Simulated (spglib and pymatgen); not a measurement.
**Ba4Mn3O10: one structure**

```cif
data_Ba16Mn12O40
_chemical_formula_sum 'Ba16 Mn12 O40'
_space_group_name_H-M_alt 'Cmce'
_space_group_IT_number 64
_space_group_name_Hall '-C 2ac 2'
_cell_length_a 5.71095
_cell_length_b 13.20644
_cell_length_c 12.80134
_cell_angle_alpha 90.000
_cell_angle_beta 90.000
_cell_angle_gamma 90.000
loop_
_space_group_symop_operation_xyz
  'x, y, z'
  '-x, -y, -z'
  '-x+1/2, -y, z+1/2'
  'x+1/2, y, -z+1/2'
  'x, -y, -z'
  '-x, y, z'
  '-x+1/2, y, -z+1/2'
  'x+1/2, -y, z+1/2'
  'x+1/2, y+1/2, z'
  '-x+1/2, -y+1/2, -z'
  '-x, -y+1/2, z+1/2'
  'x, y+1/2, -z+1/2'
  'x+1/2, -y+1/2, -z'
  '-x+1/2, y+1/2, z'
  '-x, y+1/2, -z+1/2'
  'x, -y+1/2, z+1/2'
loop_
_atom_site_label
_atom_site_type_symbol
_atom_site_symmetry_multiplicity
_atom_site_Wyckoff_symbol
_atom_site_fract_x
_atom_site_fract_y
_atom_site_fract_z
_atom_site_occupancy
Ba1 Ba 8 f 0.00000 0.25610 0.38910 1
Ba2 Ba 8 f 0.00000 0.46210 0.14140 1
Mn1 Mn 8 f 0.00000 0.12480 0.15290 1
Mn2 Mn 4 a 0.00000 0.00000 0.00000 1
O1 O 8 e 0.25000 0.11480 0.25000 1
O2 O 16 g 0.21840 0.10250 0.03820 1
O3 O 8 f 0.00000 0.26080 0.14780 1
O4 O 8 f 0.00000 0.46660 0.35600 1
```

Compute the powder pattern for Cu Kα radiation (λ = 1.54184 Å).

Simulated powder pattern, Cu Kα, λ = 1.54184 Å (kinematic, ideal powder, no thermal factors, no anomalous dispersion; the 30 strongest lines at most, above 1 %, up to 2θ = 90°):

| 2θ (°) | I/Imax (%) | hkl |
|---|---|---|
| 21.92 | 7.9 | (112) |
| 26.50 | 8.9 | (131) |
| 26.94 | 19 | (113) |
| 27.01 | 15 | (040) |
| 27.88 | 34 | (004) |
| 29.17 | 100 | (132) |
| 31.33 | 45 | (200) |
| 32.79 | 11 | (114) |
| 33.18 | 29 | (133) |
| 39.20 | 13 | (044) |
| 41.63 | 15 | (061) |
| 41.83 | 22 | (240) |
| 42.42 | 35 | (204) |
| 43.29 | 5.3 | (153) |
| 44.63 | 7.5 | (026) |
| 50.13 | 14 | (136) |
| 51.01 | 5.4 | (244) |
| 53.01 | 9.4 | (261) |
| 53.09 | 13 | (172) |
| 54.43 | 16 | (332) |
| 55.54 | 7.9 | (226) |
| 55.68 | 5.3 | (080)+(245) |
| 56.95 | 6.5 | (333) |
| 60.47 | 5.5 | (264) |
| 60.49 | 6.0 | (118) |
| 64.69 | 10 | (265) |
| 65.36 | 7.5 | (400) |
| 68.38 | 5.7 | (176) |
| 69.54 | 6.4 | (336) |
| 72.00 | 5.9 | (372) |

Structure: Materials Project mp-18791, relaxed with DFT. (spglib and pymatgen; tolerance 0.01 Å.)
